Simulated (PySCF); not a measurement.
Gas-phase reaction: 2 SnH2Cl2 ⇌ SnHCl3 + SnH3Cl

Energies from PySCF (xtb for GFN2), thermal terms from the rigid-rotor harmonic-oscillator model, ideal gas at 1 bar. † marks an energy on the PBE0/def2-TZVP geometry and frequencies; other levels use their own. MP2 and CCSD(T) freeze the core. All species are closed-shell singlets. Sn: scalar-relativistic def2 core potential, no spin-orbit coupling. SnH2Cl2, SnHCl3, SnH3Cl: computed as isolated molecules; such fragments, hydroxides, amides, oligomers or adducts are transient or little studied in the gas. MP2 isn't extrapolated to the basis-set limit; its ΔH°(298 K) is 3.0 kJ in def2-SVP and 4.0 kJ in def2-TZVPP. CCSD(T) isn't extrapolated to the basis-set limit; its ΔH°(298 K) is 3.1 kJ in def2-SVP and 4.2 kJ in def2-TZVPP. The harmonic model lacks anharmonicity and excited electronic states, which grow with temperature; levels with a mode under 35 cm⁻¹ are left out. Soft modes under 120 cm⁻¹ make the harmonic entropy rough for SnH2Cl2, SnHCl3.

ΔH° and ΔS° at 298 K: CCSD(T)/def2-SVP† 3 kJ, -8 J/K; GFN2-xTB 2 kJ, -7 J/K; M06-2X/def2-TZVP† 7 kJ, -8 J/K; MP2/def2-TZVPP† 4 kJ, -8 J/K; PBE/def2-SVP 5 kJ, -7 J/K.

### Question
With the heat capacities included, give log10 K (1 bar) at 500, 600, 800, 1400, 1600 K from CCSD(T)/def2-SVP†, GFN2-xTB, M06-2X/def2-TZVP†, MP2/def2-TZVPP†, PBE/def2-SVP.

### Answer
| T (K) | CCSD(T)/def2-SVP† | GFN2-xTB | M06-2X/def2-TZVP† | MP2/def2-TZVPP† | PBE/def2-SVP |
|---|---|---|---|---|---|
| 500 | -0.7 | -0.6 | -1.2 | -0.8 | -0.9 |
| 600 | -0.7 | -0.6 | -1.0 | -0.7 | -0.8 |
| 800 | -0.6 | -0.5 | -0.9 | -0.6 | -0.7 |
| 1400 | -0.5 | -0.5 | -0.7 | -0.5 | -0.5 |
| 1600 | -0.5 | -0.5 | -0.6 | -0.5 | -0.5 |
